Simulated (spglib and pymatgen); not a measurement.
A powder of MgSnAs₂ is tetragonal.

Simulated powder pattern, Cu Kα, λ = 1.54184 Å (kinematic, ideal powder, no thermal factors, no anomalous dispersion; the 18 strongest lines at most, above 1 %, up to 2θ = 90°):

```json
[
 {"2θ (°)": "16.33", "I/Imax (%)": "27"},
 {"2θ (°)": "25.50", "I/Imax (%)": "100"},
 {"2θ (°)": "26.78", "I/Imax (%)": "8.4"},
 {"2θ (°)": "33.72", "I/Imax (%)": "9.3"},
 {"2θ (°)": "40.11", "I/Imax (%)": "5.7"},
 {"2θ (°)": "41.91", "I/Imax (%)": "26"},
 {"2θ (°)": "42.42", "I/Imax (%)": "50"},
 {"2θ (°)": "49.70", "I/Imax (%)": "32"},
 {"2θ (°)": "50.59", "I/Imax (%)": "15"},
 {"2θ (°)": "60.77", "I/Imax (%)": "8.5"},
 {"2θ (°)": "62.31", "I/Imax (%)": "3.9"},
 {"2θ (°)": "66.99", "I/Imax (%)": "6.3"},
 {"2θ (°)": "67.72", "I/Imax (%)": "12"},
 {"2θ (°)": "76.90", "I/Imax (%)": "17"},
 {"2θ (°)": "77.94", "I/Imax (%)": "8.1"},
 {"2θ (°)": "82.23", "I/Imax (%)": "7.1"},
 {"2θ (°)": "82.92", "I/Imax (%)": "3.5"},
 {"2θ (°)": "84.28", "I/Imax (%)": "3.3"}
]
```

Problem. Assign Miller indices and find the cell.

Solution. Centring I, a = b = 6.0968 Å, c = 11.9210 Å, α = β = γ = 90.00°. Lines: 16.33° (101), 25.50° (112), 26.78° (103), 33.72° (211), 40.11° (213), 41.91° (220), 42.42° (204), 49.70° (312), 50.59° (116), 60.77° (400), 62.31° (008), 66.99° (332), 67.72° (316), 76.90° (424), 77.94° (228), 82.23° (512), 82.92° (336), 84.28° (1 1 10). The structure behind the pattern has space group I-42d (No. 122); the lines alone need not fix it.

Coordinates from mp-1009082 of the Materials Project (computed, not measured). Worked out with spglib and pymatgen to 0.01 Å.
